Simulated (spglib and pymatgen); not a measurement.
Simulated powder pattern, Cu Kα1, λ = 1.54056 Å (kinematic, ideal powder, no thermal factors, no anomalous dispersion; the 14 strongest lines at most, above 1 %, up to 2θ = 90°):

```csv
2θ (°),I/Imax (%)
24.24,23
27.87,12
31.37,100
31.96,32
34.13,31
42.35,8.9
42.45,20
42.90,13
44.62,12
47.45,30
55.67,12
56.58,20
59.38,16
87.59,8.8
```

Q: Pick the candidate that matches the pattern.
A. Nd2CuO4, Cmce (No. 64), a = 5.2495 Å, b = 12.7953 Å, c = 5.5967 Å, α = β = γ = 90.00°
B. Nd3FeO6, Cmc2₁ (No. 36), a = 9.2049 Å, b = 11.5396 Å, c = 5.6203 Å, α = β = γ = 90.00°
C. Sr2Cu2O5, Pbam (No. 55), a = 5.4755 Å, b = 10.8909 Å, c = 3.7110 Å, α = β = γ = 90.00°
D. NdCoO3, Pnma (No. 62), a = 5.3602 Å, b = 7.5732 Å, c = 5.3544 Å, α = β = γ = 90.00°

A: A, Nd2CuO4, Cmce (No. 64), a = 5.2495 Å, b = 12.7953 Å, c = 5.5967 Å, α = β = γ = 90.00°

Other candidates: Nd3FeO6, DFT-relaxed, Materials Project mp-1186277; Sr2Cu2O5, DFT-relaxed, Materials Project mp-21129; NdCoO3, DFT-relaxed, Materials Project mp-22599.

Coordinates from mp-15742 of the Materials Project (computed, not measured). Analysis: spglib and pymatgen, 0.01 Å.
